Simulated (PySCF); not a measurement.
C4H5BO2, SMILES B1(C(=O)CO1)C=C.

Geometry optimised at PBE-D3(BJ)/def2-SVP. The structure was generated by enumeration, and PubChem lists no compound with its InChIKey, so it may never have been made. One conformer was computed; it need not be the lowest.

Two levels are set side by side: PBE/def2-TZVP (PySCF) and B3LYP/def2-TZVP (PySCF). Same geometry, gas phase. Differences are taken from unrounded values.

```json
[
 {"quantity": "orbital gap (eV)", "PBE": "2.19"},
 {"quantity": "highest occupied level (eV)", "PBE": "-5.54"},
 {"quantity": "lowest empty level (eV)", "PBE": "-3.35"},
 {"quantity": "dipole moment (D)", "PBE": "1.39"},
 {"quantity": "mean polarisability (bohr³)", "PBE": "68.5"}
]
```

Q: These are the PBE values. What does B3LYP give? (The exact figures need the calculation; the answer reports its results.)

A: 
```tsv
quantity	B3LYP	PBE minus B3LYP
orbital gap (eV)	4.23	-2.04
highest occupied level (eV)	-6.82	1.28
lowest empty level (eV)	-2.59	-0.77
dipole moment (D)	1.45	-0.06
mean polarisability (bohr³)	66.3	2.1
```

PBE's occupied levels lie high since its potential decays too fast outside the molecule; exact exchange lowers them and widens the gap. PBE's more diffuse valence density responds more strongly to a field. Differences between two approximate levels are no errors against the true value.

Rough cost on one machine, each run with all the roots and properties that it gave: B3LYP against PBE within a factor of 2.
